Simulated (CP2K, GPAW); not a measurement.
A GPAW input for a self-consistent single point of NbRu (P1, 2 atoms in the cell) (DFT LDA (Perdew-Wang 92), plane waves, GPAW PAW datasets LDA (gpaw-data 1.0.1)):

```python
from ase import Atoms
from ase.units import GPa
from gpaw import GPAW

atoms = Atoms(['Nb', 'Ru'],
              cell=[[3.122760, 0.000000, 0.000000],
                    [0.000000, 3.122760, 0.000000],
                    [0.000000, 0.000000, 3.122760]],
              scaled_positions=[[-0.011911, 0.012681, 0.009509],
                                [0.511911, 0.487319, 0.490491]],
              pbc=True)

calc = GPAW(mode={'name': 'pw', 'ecut': 600},
            xc='LDA',
            kpts={'size': (8, 8, 8), 'gamma': True},
            occupations={'name': 'methfessel-paxton', 'width': 0.136, 'order': 0},
            nbands=-10,
            convergence={'density': 1e-05},
            symmetry={'symmorphic': False, 'tolerance': 0.0005},
            maxiter=100)

atoms.calc = calc

energy = atoms.get_potential_energy()
print('Energy (eV):', round(energy, 6))
forces = atoms.get_forces()
print('Forces (eV/Ang):')
print(forces.round(5))
stress = atoms.get_stress()
print('Stress (GPa, Voigt):', (stress / GPa).round(4))
```

Task: Translate this input to CP2K.

Result: This is the input that was run; spellings and numerical settings could be chosen otherwise.

```
&GLOBAL
  PROJECT run
  RUN_TYPE ENERGY_FORCE
  PRINT_LEVEL MEDIUM
&END GLOBAL
&FORCE_EVAL
  METHOD Quickstep
  STRESS_TENSOR ANALYTICAL
  &DFT
    BASIS_SET_FILE_NAME BASIS_MOLOPT
    POTENTIAL_FILE_NAME GTH_POTENTIALS
    &QS
      METHOD GPW
      EPS_DEFAULT 1E-10
    &END QS
    &MGRID
      CUTOFF 500
      REL_CUTOFF 50
      NGRIDS 5
    &END MGRID
    &SCF
      SCF_GUESS ATOMIC
      EPS_SCF 1E-7
      MAX_SCF 100
      ADDED_MOS 6
      &DIAGONALIZATION
        ALGORITHM STANDARD
      &END DIAGONALIZATION
      &MIXING
        METHOD BROYDEN_MIXING
        ALPHA 0.3
        NBUFFER 12
        BETA 1
      &END MIXING
      &SMEAR ON
        METHOD GAUSSIAN
        SIGMA [eV] 0.136
      &END SMEAR
    &END SCF
    &KPOINTS
      SCHEME MONKHORST-PACK 8 8 8
      GAMMA_CENTERED T
    &END KPOINTS
    &XC
      &XC_FUNCTIONAL PADE
      &END XC_FUNCTIONAL
    &END XC
    &PRINT
      &MO
        EIGENVALUES T
        OCCUPATION_NUMBERS T
        NDIGITS 8
        FILENAME mo
        &EACH
          QS_SCF 0
        &END EACH
        ADD_LAST NUMERIC
      &END MO
      &MULLIKEN ON
      &END MULLIKEN
    &END PRINT
  &END DFT
  &SUBSYS
    &CELL
      A 3.12276000 0.00000000 0.00000000
      B 0.00000000 3.12276000 0.00000000
      C 0.00000000 0.00000000 3.12276000
      PERIODIC XYZ
    &END CELL
    &COORD
      SCALED
      Nb      -0.01191100     0.01268100     0.00950900
      Ru       0.51191100     0.48731900     0.49049100
    &END COORD
    &KIND Nb
      BASIS_SET DZVP-MOLOPT-SR-GTH
      POTENTIAL GTH-PADE-q13
    &END KIND
    &KIND Ru
      BASIS_SET DZVP-MOLOPT-SR-GTH
      POTENTIAL GTH-PADE-q16
    &END KIND
  &END SUBSYS
  &PRINT
    &FORCES ON
    &END FORCES
    &STRESS_TENSOR ON
    &END STRESS_TENSOR
  &END PRINT
&END FORCE_EVAL
```

Basis settings and potentials, where a program has them, do not carry over. This input uses DFT LDA (Pade form), GPW, DZVP-MOLOPT-SR-GTH basis, GTH-PADE potentials (GTH_POTENTIALS). LDA parametrisations can differ slightly between programs.

The starting cell comes from a database of computed structures (which also holds hypothetical and non-ambient phases and stackings), without a prior relaxation at this level. Its atoms were displaced at random from the sites of space group no. 221. For this run, on top of that: lattice scaled by 0.98.
